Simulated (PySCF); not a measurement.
Ligand exchange on a metal centre used in film growth or etching (Zr Cl-OH). Isolated molecules, 0 K electronic values unless said otherwise. One relaxed conformer stands for each flexible species; it need not be the lowest.

Computed with B3LYP-D3(BJ)/def2-TZVP // PBE-D3(BJ)/def2-SVP (PySCF). All candidates: neutral, multiplicity 1. B3LYP has the VWN-RPA correlation part, as in Gaussian. 

```yaml
LUMO: -2.98 eV
HOMO: -9.43 eV
HOMO–LUMO gap: 6.46 eV
```

Identify which member has these values.
(A) [Zr(Cl)(OH)3]
(B) [Zr(Cl)2(OH)2]
(C) [Zr(OH)4]
(D) [Zr(Cl)4]

D, [Zr(Cl)4]. The others give [Zr(OH)4]: -0.29 eV, -8.17 eV, 7.89 eV; [Zr(Cl)(OH)3]: -0.54 eV, -8.27 eV, 7.73 eV; [Zr(Cl)2(OH)2]: -1.59 eV, -8.64 eV, 7.06 eV
